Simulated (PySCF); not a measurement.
Gas-phase reaction: 3 AlClF + H2 + Cl ⇌ 2 AlHCl2 + AlF3

Method: PySCF energies plus ideal-gas RRHO corrections (1 bar). † marks an energy on the PBE0/def2-TZVP geometry and frequencies; other levels use their own. 6-31G* has spherical d functions here. Open shells (unrestricted): AlClF (multiplicity 2), Cl (multiplicity 2); the rest are closed-shell singlets. Spin-orbit splitting is ignored; it lowers the true energy and changes the entropy of Cl. B3LYP is the form with VWN-RPA correlation. AlHCl2: computed as isolated molecules; such fragments, hydroxides, amides, oligomers or adducts are transient or little studied in the gas.

| level | ΔH°(298 K), kJ |
|---|---|
| B3LYP/6-31G* | -698 |
| B3LYP/def2-TZVP† | -714 |
| BLYP/def2-TZVP† | -687 |
| HF/6-31G* | -587 |
| M06-2X/def2-TZVP† | (withheld) |
| PBE/def2-TZVP† | (withheld) |
| LDA/def2-TZVP† | (withheld) |

**Question.** What belongs in the gaps?

**Answer.** 
- M06-2X/def2-TZVP†, ΔH°(298 K), kJ: -718
- PBE/def2-TZVP†, ΔH°(298 K), kJ: -705
- LDA/def2-TZVP†, ΔH°(298 K), kJ: -794
